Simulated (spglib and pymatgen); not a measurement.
```cif
data_Cs6F14Ti2
_chemical_formula_sum 'Cs6 Ti2 F14'
_space_group_name_H-M_alt 'P4/mbm'
_space_group_IT_number 127
_space_group_name_Hall '-P 4 2ab'
_cell_length_a 8.39109
_cell_length_b 8.39109
_cell_length_c 6.30555
_cell_angle_alpha 90.000
_cell_angle_beta 90.000
_cell_angle_gamma 90.000
loop_
_atom_site_label
_atom_site_type_symbol
_atom_site_symmetry_multiplicity
_atom_site_Wyckoff_symbol
_atom_site_fract_x
_atom_site_fract_y
_atom_site_fract_z
_atom_site_occupancy
Cs1 Cs 4 h 0.30950 0.19050 0.50000 1
Cs2 Cs 2 a 0.00000 0.00000 0.00000 1
Ti1 Ti 2 d 0.00000 0.50000 0.00000 1
F1 F 8 k 0.11086 0.38914 0.21279 1
F2 F 2 b 0.50000 0.50000 0.50000 1
F3 F 4 g 0.34182 0.15818 0.00000 1
```

Q: Treat the ions as point charges Cs +1, Ti +4, F -1: what are the Madelung potentials and the lattice sum per formula unit?

A: Ewald energy -132.13 eV per Cs3TiF7 (-12749 kJ/mol). Potentials: Cs (4h) -9.16 V, Cs (2a) -8.64 V, Ti (2d) -37.49 V, F (8k) 13.40 V, F (2b) 6.83 V, F (4g) 13.46 V (zero of potential: the cell average). This is the point-charge term alone, without repulsion, polarisation or covalency.

Structure: Materials Project mp-12244, relaxed with DFT. Worked out with spglib and pymatgen to 0.01 Å.
